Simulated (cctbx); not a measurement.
# Occupancies in LuSi2B4

Cell a = 5.6420 Å, b = 5.6420 Å, c = 4.7280 Å, α = 90.00°, β = 90.00°, γ = 90.00°; space group I4/mmm (no. 139); nominal formula LuSi2B4.

The data are simulated with cctbx, not measured: Ag Kα, λ = 0.56087 Å, to d = 0.65 Å, 50 % of the full sphere, strongest reflection 70000 counts, noise from counting, a 1.5 % proportional error and a noise floor of 2 counts (s.d.); no absorption, and some extinction, which the refinements don't model.

With every site full:

```text
Rint 0.011, 103 unique reflections to 0.65 A
cycle     R1     wR2    GooF  max shift (A)
   1  0.2032  0.4340  56.458   0.00361
   2  0.0168  0.0399   5.197   0.00003
final R1 0.0168 wR2 0.0399 GooF 5.197  parameters 8  data/parameter 12.9
atom        x        y        z      Ueq    occ   su(xyz)  su(Uiso or U11)
Lu1    0.00000  0.00000  0.00000   0.0024  1.000  0.00000  0.0002
Si1    0.50000  0.00000  0.25000   0.0144  1.000  0.00000  0.0008
B2     0.80114  0.19886  0.50000  -0.0029  1.000  0.00069  0.0010  NPD
difference map: max 1.47 min -2.42 rms 0.36
Q1    0.1768  0.1768  0.5000    8    1.51  0.18 A from B2
Q2    0.0000  0.3167  0.0000    8    0.43  1.57 A from Si1
Q3    0.0000  0.5000  0.4286    8    0.39  0.84 A from Si1
Q4    0.0000  0.1416  0.1753   16    0.32  1.15 A from Lu1
Q5    0.0819  0.3559  0.3144   32    0.31  0.98 A from Si1
Q6    0.1162  0.2977  0.1196   32    0.29  1.19 A from B2
```

With the occupancies of the suspect sites free, each still typed as its main element:

```text
Rint 0.011, 103 unique reflections to 0.65 A
cycle     R1     wR2    GooF  max shift (A)
   1  0.1210  0.2700  35.501   0.00130
  20  0.0049  0.0109   1.435   0.00004
final R1 0.0048 wR2 0.0108 GooF 1.424  parameters 10  data/parameter 10.3
atom        x        y        z      Ueq    occ   su(xyz)  su(Uiso or U11)
Lu1    0.00000  0.00000  0.00000   0.0024  1.000  0.00000  0.0000
Si1    0.50000  0.00000  0.25000   0.0082  0.838  0.00000  0.0003
B2     0.80168  0.19832  0.50000   0.0047  1.271  0.00019  0.0005
su of occupancy Si1: 0.006
su of occupancy B2: 0.015
difference map: max 0.32 min -0.32 rms 0.10
Q1    0.0000  0.5000  0.0989    8    0.32  0.71 A from Si1
Q2    0.1024  0.1024  0.2008   16    0.30  1.25 A from Lu1
Q3    0.0000  0.1637  0.1539   16    0.25  1.18 A from Lu1
Q4    0.1923  0.1923  0.2123   16    0.21  1.33 A from B2
Q5    0.0718  0.1854  0.0000   16    0.21  1.12 A from Lu1
Q6    0.1700  0.1700  0.5000    8    0.17  0.23 A from B2
```

**Question.** What is the disorder?

X-rays count electrons. Si1 refines to 0.838(0.006), or 11.7 electrons; the site truly holds 0.8 Si and 0.2 B, 12.2 electrons, which is 0.871 of Si; B2 refines to 1.271(0.015), or 6.4 electrons; the site truly holds 0.9 B and 0.1 Si, 5.9 electrons, which is 1.180 of B. A value under 1 can't tell vacancies from a lighter guest, and one over 1 needs a heavier guest; chemistry or a second radiation must settle which. Occupancy correlates with U and the scale, and the two elements' form factors differ in shape, so the match is approximate.

Freeing them takes R1 from 0.0168 to 0.0048 and GooF from 5.20 to 1.42.

This is a model crystal, built by substitution and not relaxed, with assumed displacement parameters.

Run times and hardware (cctbx, LuSi2B4), all on 1 thread of Arm Neoverse V2, shared host:

| run | wall time |
| --- | --- |
| refinement (altered settings) | 0.36 s |
| refinement | 1.2 s |

[Middle refinement cycles are left out of these outputs.]

[Logs are printed without paths, hosts, clocks, repeated set-up lines and the standing remarks that a program may print on its own settings, such as how far it seeks lower states.]
